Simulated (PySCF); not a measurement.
Gas-phase reaction: SnF2 + SnH2Cl2 + 2 HF = 2 SnH2F2 + Cl2

Method: PySCF energies plus ideal-gas RRHO corrections (1 bar). † marks an energy on the PBE0/def2-TZVP geometry and frequencies. MP2 and CCSD(T) freeze the core. All species are closed-shell singlets. B3LYP is the form with VWN-RPA correlation. Sn: scalar-relativistic def2 core potential, no spin-orbit coupling. SnH2Cl2, SnH2F2: computed as isolated molecules; such fragments, hydroxides, amides, oligomers or adducts are transient or little studied in the gas. MP2 isn't extrapolated to the basis-set limit. CCSD(T) isn't extrapolated to the basis-set limit.

```
level                ΔH°(298 K), kJ
-------------------  --------------
B3LYP/def2-TZVP†                277
CCSD(T)/def2-TZVPP†             286
MP2/def2-SVP†                   284
MP2/def2-TZVPP†                 ___
PBE0/def2-SVP†                  ___
ωB97M-V/def2-TZVP†              ___
```

Q: Complete the blanks.

A: 
- MP2/def2-TZVPP†, ΔH°(298 K), kJ: 314
- PBE0/def2-SVP†, ΔH°(298 K), kJ: 292
- ωB97M-V/def2-TZVP†, ΔH°(298 K), kJ: 268
